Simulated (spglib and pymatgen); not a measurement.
Rb2As2Pd: a form to analyse

```yaml
crystal:
  lattice:
    - [3.38085, -7.39893, 0.00000]
    - [3.38085, 7.39893, 0.00000]
    - [0.00000, 0.00000, 6.17991]
  atoms:
    - { symbol: Rb, position: [0.79337, 0.20663, 0.25000] }
    - { symbol: Rb, position: [0.20663, 0.79337, 0.75000] }
    - { symbol: Rb, position: [0.41657, 0.58343, 0.25000] }
    - { symbol: Rb, position: [0.58343, 0.41657, 0.75000] }
    - { symbol: As, position: [0.92855, 0.71549, 0.25000] }
    - { symbol: As, position: [0.07145, 0.28451, 0.75000] }
    - { symbol: As, position: [0.71549, 0.92855, 0.75000] }
    - { symbol: As, position: [0.28451, 0.07145, 0.25000] }
    - { symbol: Pd, position: [0.00000, 0.00000, 0.00000] }
    - { symbol: Pd, position: [0.00000, 0.00000, 0.50000] }
```

Problem. Give the reciprocal lattice vectors (with 2π) and the volume of the Brillouin zone.

Solution. rows in 1/Å:
```
 0.9292  -0.4246   0.0000
 0.9292   0.4246   0.0000
 0.0000   0.0000   1.0167
```

Zone volume 0.8023 Å⁻³.

Problem. How many irreducible k-points remain of a Γ-centred 8×8×8 mesh, with time reversal?

Solution. 105 of 512.

Coordinates from mp-1205560 of the Materials Project (computed, not measured). Analysis: spglib and pymatgen, 0.01 Å.
